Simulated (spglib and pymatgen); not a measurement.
```yaml
crystal:
  lattice:
    - [-2.23055, 2.23055, 8.31985]
    - [2.23055, -2.23055, 8.31985]
    - [2.23055, 2.23055, -8.31985]
  atoms:
    - { symbol: Ce, position: [0.82502, 0.82502, 0.00000] }
    - { symbol: Ce, position: [0.17498, 0.17498, 0.00000] }
    - { symbol: Sc, position: [0.00000, 0.50000, 0.50000] }
    - { symbol: Sc, position: [0.50000, 0.00000, 0.50000] }
    - { symbol: Sb, position: [0.62648, 0.62648, 0.00000] }
    - { symbol: Sb, position: [0.37352, 0.37352, 0.00000] }
```

Problem. Give the reciprocal lattice vectors (with 2π) and the volume of the Brillouin zone.

Solution. rows in 1/Å:
```
0.0000  1.4084  0.3776
1.4084  0.0000  0.3776
1.4084  1.4084  0.0000
```

Zone volume 1.498 Å⁻³.

Problem. Reduce the Γ-centred 8×8×8 Monkhorst–Pack mesh by symmetry and time reversal: how many points are left?

Solution. 59 of 512.

Problem. Which high-symmetry points and path would a band plot use?

Solution. One answer among several that fit: the path of Hinuma et al. (seekpath, lattice type tI2): Γ–X, X–P, P–N, N–Γ, Γ–M, M–S, S_0–Γ, X–R, G–M.

```csv
point,k1,k2,k3
Γ,0.0000,0.0000,0.0000
X,0.0000,0.0000,0.5000
P,0.2500,0.2500,0.2500
N,0.0000,0.5000,0.0000
M,0.5000,0.5000,-0.5000
S,0.2680,0.7320,-0.2680
S_0,-0.2680,0.2680,0.2680
R,-0.0359,0.0359,0.5000
G,0.5000,0.5000,-0.0359
```

The structure is the DFT-relaxed one (GGA, GGA+U or r2SCAN) of Materials Project entry mp-1077197. (spglib and pymatgen; tolerance 0.01 Å.)
